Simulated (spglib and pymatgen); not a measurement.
Space group P2₁/c (No. 14); a = 5.701 Å, b = 9.964 Å, c = 8.576 Å, α = 90.00°, β = 91.22°, γ = 90.00°

| atom | site | symmetry | x | y | z |
|---|---|---|---|---|---|
| V | 4e | 1 | 0.3469 | 0.4110 | 0.4112 |
| P | 4e | 1 | 0.3385 | 0.1090 | 0.2865 |
| Pb | 4e | 1 | 0.8763 | 0.3148 | 0.0736 |
| O | 4e | 1 | 0.2539 | 0.1586 | 0.1200 |
| O | 4e | 1 | 0.5207 | 0.4742 | 0.2272 |
| O | 4e | 1 | 0.4967 | 0.2200 | 0.3609 |
| O | 4e | 1 | 0.0901 | 0.3674 | 0.3272 |
| O | 4e | 1 | 0.6786 | 0.0757 | 0.0277 |
| O | 4e | 1 | 0.1272 | 0.0746 | 0.3882 |

Primitive lattice vectors (Å):
```
 5.7007   0.0000   0.0000
 0.0000   9.9636   0.0000
-0.1831   0.0000   8.5740
```

### Question
Give the reciprocal lattice vectors (with 2π) and the volume of the Brillouin zone.

### Answer
rows in 1/Å:
```
1.1022  0.0000  0.0235
0.0000  0.6306  0.0000
0.0000  0.0000  0.7328
```

Zone volume 0.5093 Å⁻³.

### Question
Reduce the Γ-centred 8×5×5 Monkhorst–Pack mesh by symmetry and time reversal: how many points are left?

### Answer
63 of 200.

Coordinates from mp-505688 of the Materials Project (computed, not measured). Analysis: spglib and pymatgen, 0.01 Å.
